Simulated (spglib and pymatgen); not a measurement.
```cif
data_Mg4Nd4Rh4
_chemical_formula_sum 'Nd4 Mg4 Rh4'
_space_group_name_H-M_alt 'Pnma'
_space_group_IT_number 62
_space_group_name_Hall '-P 2ac 2n'
_cell_length_a 7.23328
_cell_length_b 4.14487
_cell_length_c 8.70054
_cell_angle_alpha 90.000
_cell_angle_beta 90.000
_cell_angle_gamma 90.000
loop_
_space_group_symop_operation_xyz
  'x, y, z'
  '-x, -y, -z'
  '-x+1/2, -y, z+1/2'
  'x+1/2, y, -z+1/2'
  'x+1/2, -y+1/2, -z+1/2'
  '-x+1/2, y+1/2, z+1/2'
  '-x, y+1/2, -z'
  'x, -y+1/2, z'
loop_
_atom_site_label
_atom_site_type_symbol
_atom_site_symmetry_multiplicity
_atom_site_Wyckoff_symbol
_atom_site_fract_x
_atom_site_fract_y
_atom_site_fract_z
_atom_site_occupancy
Nd1 Nd 4 c 0.03825 0.25000 0.32089 1
Mg1 Mg 4 c 0.13285 0.25000 0.94293 1
Rh1 Rh 4 c 0.24812 0.75000 0.12657 1
```

Problem. What layers does a cut along (011) meet, and what is the surface unit cell?

Solution. Surface mesh 7.233 Å × 9.637 Å, angle 90.0°, area 69.71 Å². The stacking repeats (up to a lateral shift) every 3.742 Å. Layers (atoms within 0.1 Å grouped), per mesh:

```
layer  height (Å)  atoms  gap to next (Å)
-----  ----------  -----  ---------------
1            0.00    Rh2             0.26
2            0.26    Mg2             0.88
3            1.14    Nd2             0.53
4            1.67    Nd2             0.88
5            2.56    Mg2             0.26
6            2.82    Rh2             0.92
```

Structure: Materials Project mp-1209841, relaxed with DFT. Worked out with spglib and pymatgen to 0.01 Å.
